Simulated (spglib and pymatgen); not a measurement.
Simulated powder pattern, Cu Kα, λ = 1.54184 Å (kinematic, ideal powder, no thermal factors, no anomalous dispersion; the 14 strongest lines at most, above 1 %, up to 2θ = 90°):

```tsv
2θ (°)	I/Imax (%)
23.96	4.2
28.27	4.4
30.83	19
30.98	100
36.65	4.9
37.19	17
39.27	15
49.06	11
50.74	9.8
54.91	9.3
55.20	11
63.22	14
64.57	9.6
66.07	12
```

### Question
Which structure gives this pattern?
A) Eu4Bi3, I-43d (No. 220), a = b = c = 9.9184 Å, α = β = γ = 90.00°
B) InBi, P4/nmm, origin choice 1 (No. 129), a = b = 4.9108 Å, c = 5.2223 Å, α = β = γ = 90.00°
C) EuBi2, Cmcm (No. 63), a = 4.8347 Å, b = 17.4034 Å, c = 4.5880 Å, α = β = γ = 90.00°
D) EuO, Fm-3m (No. 225), a = b = c = 5.0831 Å, α = β = γ = 90.00°

### Answer
C, EuBi2, Cmcm (No. 63), a = 4.8347 Å, b = 17.4034 Å, c = 4.5880 Å, α = β = γ = 90.00°

Other candidates: Eu4Bi3, DFT-relaxed, Materials Project mp-1104641; EuO, DFT-relaxed, Materials Project mp-21394; InBi, DFT-relaxed, Materials Project mp-23313.

Coordinates from mp-1077479 of the Materials Project (computed, not measured). Worked out with spglib and pymatgen to 0.01 Å.
